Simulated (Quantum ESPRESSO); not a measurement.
```xyz
10
Lattice="0.0000 5.7746 5.7746 5.7746 0.0000 5.7746 5.7746 5.7746 0.0000" Properties=species:S:1:pos:R:3 pbc="T T T"
K      5.7746     5.7746     5.7746
Rb     8.6618     8.6618     8.6618
Rb     2.8873     2.8873     2.8873
La     0.0000     0.0000     0.0000
Cl     2.7686     5.7746     5.7746
Cl     8.7806     5.7746     5.7746
Cl     5.7746     2.7686     5.7746
Cl     5.7746     8.7806     5.7746
Cl     5.7746     5.7746     2.7686
Cl     5.7746     5.7746     8.7806
```
The cell comes from the Materials Project (a computed structure). It is KRb2LaCl6 in Fm-3m; whether this form has been observed was not checked. Stability against distortions was not tested. The run has no spin polarisation.

A lattice sum over point charges, one formal value an element (K +1, Rb +1, La +3, Cl -1), with no Sternheimer factor, costs far less than a self-consistent run. Taken along the main axis of each site's self-consistent tensor, it gives:

| site | V along that axis, point charges (a.u.) |
|---|---|
| Cl (atoms 5, 6, 7, 8, 9, 10) | 0.037 |

**Question.** How do the values of PBE PAW (JTH datasets; density from pw.x of a modified build of Quantum ESPRESSO, gradients reconstructed from it by a script) compare?

**Answer.** 
| site | Vzz, PAW (a.u.) | PAW over point charges |
|---|---|---|
| Cl | 0.107 | 2.9 |
  Cores are frozen. Against all-electron runs on small test molecules, this scheme's |Vzz| missed by −3 to −9 % on Cl.
